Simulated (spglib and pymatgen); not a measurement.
Simulated powder pattern, Cu Kα1, λ = 1.54056 Å (kinematic, ideal powder, no thermal factors, no anomalous dispersion; the 14 strongest lines at most, above 1 %, up to 2θ = 90°):

```tsv
2θ (°)	I/Imax (%)
31.03	48
36.36	32
42.24	36
43.36	100
46.59	25
48.53	6.4
60.50	14
62.13	13
64.69	19
65.43	5.6
70.27	22
77.22	16
84.17	13
85.53	5.6
```

Problem. Pick the candidate that matches the pattern.
A) EuNi5, P6/mmm (No. 191), a = b = 4.9373 Å, c = 3.8955 Å, α = β = 90.00°, γ = 120.00°
B) EuZn, Pm-3m (No. 221), a = b = c = 3.7412 Å, α = β = γ = 90.00°
C) Ni3Ge, Pm-3m (No. 221), a = b = c = 3.5303 Å, α = β = γ = 90.00°
D) SiNi3, Pm-3m (No. 221), a = b = c = 3.4637 Å, α = β = γ = 90.00°

Solution. A, EuNi5, P6/mmm (No. 191), a = b = 4.9373 Å, c = 3.8955 Å, α = β = 90.00°, γ = 120.00°

Other candidates: SiNi3, DFT-relaxed, Materials Project mp-828; Ni3Ge, DFT-relaxed, Materials Project mp-21008; EuZn, DFT-relaxed, Materials Project mp-1261.

Structure: Materials Project mp-22311, relaxed with DFT. Analysis: spglib and pymatgen, 0.01 Å.
